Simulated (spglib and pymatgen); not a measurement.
## SrCaS$_{2}$ structure problem

A powder of SrCaS2 is tetragonal.

Simulated powder pattern, Cu Kα, λ = 1.54184 Å (kinematic, ideal powder, no thermal factors, no anomalous dispersion; the 18 strongest lines at most, above 1 %, up to 2θ = 90°):

```
2θ (°)  I/Imax (%)
------  ----------
15.01           13
21.29           12
26.15           29
30.28          100
30.29           50
33.96          7.9
37.32          6.2
43.36           35
43.36           70
51.34           10
51.35          5.0
53.80           36
62.99           11
63.01          5.4
71.47           29
71.50           15
79.56           22
79.58           11
```

**Question.** Index the lines and give the lattice centring and cell parameters.

**Answer.** Centring P, a = 4.1741 Å, b = 4.1741 Å, c = 5.9009 Å, α = 90.00°, β = 90.00°, γ = 90.00°. Lines: 15.01° (001), 21.29° (100), 26.15° (101), 30.28° (110), 30.29° (002), 33.96° (111), 37.32° (102), 43.36° (200), 43.36° (112), 51.34° (211), 51.35° (103), 53.80° (202), 62.99° (220), 63.01° (004), 71.47° (310)+(222), 71.50° (114), 79.56° (312), 79.58° (204). The structure behind the pattern has space group P4/mmm (No. 123); the lines alone need not fix it.

Structure: Materials Project mp-1218330, relaxed with DFT. Worked out with spglib and pymatgen to 0.01 Å.
